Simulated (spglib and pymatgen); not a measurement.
## K₅BaNbAs₄: one structure

K$_{5}$BaNbAs$_{4}$: monoclinic, a = 10.4267 Å, b = 18.2912 Å, c = 8.1924 Å, α = 90.00°, β = 91.24°, γ = 90.00°.

Problem. Compute d for (3 -1 2) and (3 3 -2) and their interplanar angle.

Solution. d(3 -1 2) = 2.595 Å, d(3 3 -2) = 2.452 Å, angle between normals 84.8°; both lie in the zone [-1 3 3].

Problem. Compute d for (320) and (233) and their interplanar angle.

Solution. d(320) = 3.248 Å, d(233) = 2.231 Å, angle between normals 56.9°; both lie in the zone [6 -9 5].

Problem. Compute d for (130) and (231) and their interplanar angle.

Solution. d(130) = 5.263 Å, d(231) = 3.544 Å, angle between normals 31.8°; both lie in the zone [3 -1 -3].

The structure is the DFT-relaxed one (GGA, GGA+U or r2SCAN) of Materials Project entry mp-1223953. Worked out with spglib and pymatgen to 0.01 Å.
